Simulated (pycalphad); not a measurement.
# Freezing of Sn-Zn alloys with rising Zn

Computed with pycalphad from the COST 507 light-alloy database (1999), at 1 atm. These are 1990s assessments: newer ones move some temperatures and phases. Amounts are mole fractions of atoms.

Scheil-Gulliver runs (no diffusion in the solid, steps of 2 K) beside full equilibrium.

```
alloy              liquidus (K)  Scheil, half solid (K)  Scheil, 80 % solid (K)  Scheil, invariant end (K)  liquid left at that end  equilibrium solidus (K)
-----------------  ------------  ----------------------  ----------------------  -------------------------  -----------------------  -----------------------
Sn-13.74Zn (wt.%)           518    at the invariant end    at the invariant end                        472                     0.90                      472
Sn-19.02Zn (wt.%)           548    at the invariant end    at the invariant end                        472                     0.81                      472
Sn-45.03Zn (wt.%)           626                     506    at the invariant end                        472                     0.46                      472
```
